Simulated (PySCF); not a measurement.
Gas-phase reaction: 2 H₂O + O₂ + 4 SrF → 2 Sr(OH)₂ + 2 SrF₂

Energies from PySCF, thermal terms from the rigid-rotor harmonic-oscillator model, ideal gas at 1 bar. Table values come from the NASA 1993 polynomials. † marks an energy on the PBE0/def2-TZVP geometry and frequencies; other levels use their own. MP2 and CCSD(T) freeze the core. Open shells (unrestricted): O₂ (multiplicity 3), SrF (multiplicity 2); the rest are closed-shell singlets. Sr: scalar-relativistic def2 core potential, no spin-orbit coupling. MP2 isn't extrapolated to the basis-set limit. CCSD(T) isn't extrapolated to the basis-set limit. The table's entry may be an old estimate for SrF, Sr(OH)₂, SrF₂ (not checked at source).

| level | ΔH°(298 K), kJ |
|---|---|
| table | -1061.9 |
| BLYP/def2-TZVP† | -997.3 |
| CCSD(T)/def2-SVP† | -970.8 |
| CCSD(T)/def2-TZVPP† | -1019.7 |
| MP2/def2-SVP† | ? |
| MP2/def2-TZVPP† | ? |
| PBE/def2-TZVP† | ? |
| PBE0/def2-QZVP† | -1020.3 |
| PBE0/def2-TZVP | -1001.1 |
| ωB97M-V/def2-TZVP† | ? |
| ωB97X-V/def2-TZVP† | -1086.6 |

Fill in the missing entries.


- MP2/def2-SVP†, ΔH°(298 K), kJ: -1011.2
- MP2/def2-TZVPP†, ΔH°(298 K), kJ: -1068.8
- PBE/def2-TZVP†, ΔH°(298 K), kJ: -1000.1
- ωB97M-V/def2-TZVP†, ΔH°(298 K), kJ: -1094.0
